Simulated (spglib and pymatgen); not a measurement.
# KMn(PO₃)₃: a form to analyse

This cell was written in a non-standard basis with a shifted origin.

```
KMn(PO3)3
1.0
   -9.81012   -11.94587    -1.37500
    6.75780     0.18916     0.00077
    3.31381     2.39795     5.38258
K Mn O P
2 2 18 6
Direct
  0.22889   0.59702   0.47747
  0.72889   0.09702   0.97747
  0.22889   0.26369   0.14414
  0.72889   0.76369   0.64414
  0.10542   0.13857   0.75474
  0.85236   0.62123   0.03518
  0.47889   0.98838   0.29581
  0.60542   0.90779   0.25474
  0.60542   0.63857   0.78824
  0.97889   0.63732   0.79581
  0.35236   0.38551   0.53518
  0.85236   0.88551   0.50168
  0.10542   0.40779   0.01902
  0.10542   0.87429   0.28824
  0.47889   0.41536   0.01777
  0.97889   0.91536   0.36883
  0.35236   0.12123   0.26596
  0.35236   0.65473   0.00168
  0.47889   0.13732   0.86883
  0.85236   0.15473   0.76596
  0.97889   0.48838   0.51777
  0.60542   0.37429   0.51902
  0.97889   0.40168   0.78798
  0.47889   0.23185   0.28798
  0.47889   0.90168   0.11230
  0.97889   0.90753   0.61230
  0.97889   0.73185   0.28213
  0.47889   0.40753   0.78213
```

Question: Reduce this cell to its standard setting and name the space group.

Answer: Hexagonal, point group -6m2, Pearson symbol hP28; the primitive cell holds 28 atoms. Sites, in one of the equivalent choices of origin:

Space group P-6c2 (No. 188); a = b = 6.7604 Å, c = 10.1844 Å, α = β = 90.00°, γ = 120.00°

| atom | site | symmetry | x | y | z |
|---|---|---|---|---|---|
| K | 2a | 3.2 | 0.0000 | 0.0000 | 0.0000 |
| Mn | 2e | 3.2 | 0.6667 | 0.3333 | 0.0000 |
| P | 6k | m.. | 0.0547 | 0.6152 | 0.2500 |
| O | 12l | 1 | 0.6650 | 0.0658 | 0.1235 |
| O | 6k | m.. | 0.1414 | 0.4317 | 0.2500 |

Coordinates from mp-1211527 of the Materials Project (computed, not measured). (spglib and pymatgen; tolerance 0.01 Å.)
